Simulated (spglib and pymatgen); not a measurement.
This cell was written in a non-standard basis with a shifted origin.

```yaml
crystal:
  lattice:
    - [-7.73644, 1.96872, 2.91911]
    - [-1.23225, -8.11533, 2.20738]
    - [13.32077, -5.88934, 2.14978]
  atoms:
    - { symbol: Mg, position: [0.53075, 0.64973, 0.33436] }
    - { symbol: Mg, position: [0.46107, 0.71941, 0.08436] }
    - { symbol: Mg, position: [0.78075, 0.78909, 0.83436] }
    - { symbol: Mg, position: [0.39139, 0.39973, 0.83436] }
    - { symbol: Mg, position: [0.46107, 0.21941, 0.08436] }
    - { symbol: Mg, position: [0.53075, 0.03909, 0.33436] }
    - { symbol: Mg, position: [0.75203, 0.03909, 0.94500] }
    - { symbol: Mg, position: [0.96107, 0.21941, 0.58436] }
    - { symbol: Mg, position: [0.46107, 0.21941, 0.58436] }
    - { symbol: Mg, position: [0.00203, 0.78909, 0.44500] }
    - { symbol: Mg, position: [0.39139, 0.78909, 0.83436] }
    - { symbol: Mg, position: [0.14139, 0.03909, 0.33436] }
    - { symbol: Mg, position: [0.78075, 0.39973, 0.83436] }
    - { symbol: Mg, position: [0.17011, 0.39973, 0.22372] }
    - { symbol: Mg, position: [0.14139, 0.64973, 0.33436] }
    - { symbol: Mg, position: [0.92011, 0.64973, 0.72372] }
    - { symbol: Pd, position: [0.54067, 0.00349, 0.01620] }
    - { symbol: Pd, position: [0.74515, 0.43533, 0.15252] }
    - { symbol: Pd, position: [0.38147, 0.43533, 0.15252] }
    - { symbol: Pd, position: [0.81331, 0.00349, 0.65252] }
    - { symbol: Pd, position: [0.81331, 0.36717, 0.65252] }
    - { symbol: Pd, position: [0.10883, 0.07165, 0.51620] }
    - { symbol: Pd, position: [0.17699, 0.00349, 0.01620] }
    - { symbol: Pd, position: [0.10883, 0.43533, 0.51620] }
```

Q: Determine the space group and list the independent atoms.

A: Cubic, point group m-3m, Pearson symbol cF96; the primitive cell holds 24 atoms. Sites, in one of the equivalent choices of origin:

Space group Fd-3m, origin choice 1 (No. 227); a = b = c = 12.0208 Å, α = β = γ = 90.00°

| atom | site | symmetry | x | y | z |
|---|---|---|---|---|---|
| Mg | 48f | 2.mm | 0.0000 | 0.0000 | 0.1947 |
| Mg | 16d | .-3m | 0.6250 | 0.6250 | 0.6250 |
| Pd | 32e | .3m | 0.4091 | 0.4091 | 0.4091 |

Structure: Materials Project mp-18316, relaxed with DFT. (spglib and pymatgen; tolerance 0.01 Å.)
